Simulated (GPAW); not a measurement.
Worked example: self-consistent single point of KCl (I4mm, 2 atoms in the cell) in GPAW.

Method: PBE, GPAW PAW datasets PBE (gpaw-data 1.0.1) (plane waves; GPAW 25.7.0).

```
KCl
1.0
    0.00000     3.13557     3.13557
    3.13557     0.00000     3.13557
    3.13557     3.13557     0.00000
K Cl
1 1
Cartesian
  0.00000   0.00000   0.05000
  3.13557   3.13557   3.13557
```

Reference input (self-consistent single point, DFT PBE, plane waves, GPAW PAW datasets PBE (gpaw-data 1.0.1)): mode = pw; ecut = 600 eV; xc = PBE; kpts = 3 3 3; mesh shift (steps) = 0 0 0; occupations.name = fermi-dirac; occupations.width = 0.02 eV; nbands = -8; convergence.bands = -6; symmetry.symmorphic = false; symmetry.tolerance = 0.0005; maxiter = 150. This run's input differs from it in these lines:

```diff
@@ -12,3 +12,3 @@
 
-calc = GPAW(mode={'name': 'pw', 'ecut': 600},
+calc = GPAW(mode={'name': 'pw', 'ecut': 1050},
             xc='PBE',
```

Output (repeated stretches shortened):

```
     iter     time        total  log10-change:
                         energy   eigst   dens
iter:   1 --:--:--    -7.148866   +1.53
iter:   2 --:--:--    -7.112951   +0.40  -1.30
iter:   3 --:--:--    -6.953039   -0.57  -1.33
iter:   4 --:--:--    -6.956005   -1.48  -1.57
iter:   5 --:--:--    -6.972271   -1.66  -1.57
iter:   6 --:--:--    -6.967921   -2.31  -2.20
iter:   7 --:--:--    -6.967881c  -3.03  -2.58
iter:   8 --:--:--    -6.967893c  -3.50  -2.91
iter:   9 --:--:--    -6.967909c  -3.68  -3.16
iter:  10 --:--:--    -6.967883c  -4.37  -3.19
iter:  11 --:--:--    -6.967883c  -5.03  -4.17c
iter:  12 --:--:--    -6.967883c  -5.50  -4.27c
iter:  13 --:--:--    -6.967883c  -6.06  -4.31c
iter:  14 --:--:--    -6.967883c  -6.45  -4.35c
iter:  15 --:--:--    -6.967883c  -6.91  -4.39c
iter:  16 --:--:--    -6.967883c  -7.50c -4.40c
Converged after 16 iterations.

Dipole moment: (0.000000, 0.000000, -1.198898) |e|*Ang

Energy contributions relative to reference atoms: (reference = -28937.202614)

Kinetic:         +4.204716
Potential:       -3.493221
External:        +0.000000
XC:              -7.103984
Entropy (-ST):   -0.000000
Local:           -0.575394
SIC:             +0.000000
--------------------------
Free energy:     -6.967883
Extrapolated:    -6.967883

Showing only first 2 kpts
 Kpt  Band  Eigenvalues  Occupancy
  0     6     -0.26740    2.00000
  0     7     -0.26729    2.00000
  0     8      4.95736    0.00000
  0     9      8.09482    0.00000

  1     6     -0.76792    2.00000
  1     7     -0.58718    2.00000
  1     8      7.41088    0.00000
  1     9      8.42993    0.00000

Fermi level: 1.68134

Gap: 5.225 eV
Transition (v -> c):
  (s=0, k=0, n=7, [0.00, 0.00, 0.00]) -> (s=0, k=0, n=8, [0.00, 0.00, 0.00])
No difference between direct/indirect transitions
Energy (eV): -6.967883

Forces in eV/Ang:
  0 K     0.00000    0.00000   -0.06959
  1 Cl    0.00000    0.00000    0.07011

Stress tensor:
    -0.006045     0.000000     0.000000
     0.000000    -0.006045     0.000000
     0.000000     0.000000    -0.006472
Stress (GPa, Voigt): [-0.9686 -0.9686 -1.037   0.      0.      0.    ]
```

The run converged in 16 iterations. GPAW prints stress with tension positive. Against the reference run the free energy goes down by 3.3 meV/atom, the pressure hardly changes (0.94 to 0.99 GPa), the largest force stays at 0.070 eV/Å and the gap on the mesh moves little (5.226 to 5.225 eV).

The starting cell has typed, rounded lattice constants, without a prior relaxation at this level. Its lattice was rescaled by up to half a per cent. One atom was moved a little off its site on purpose.
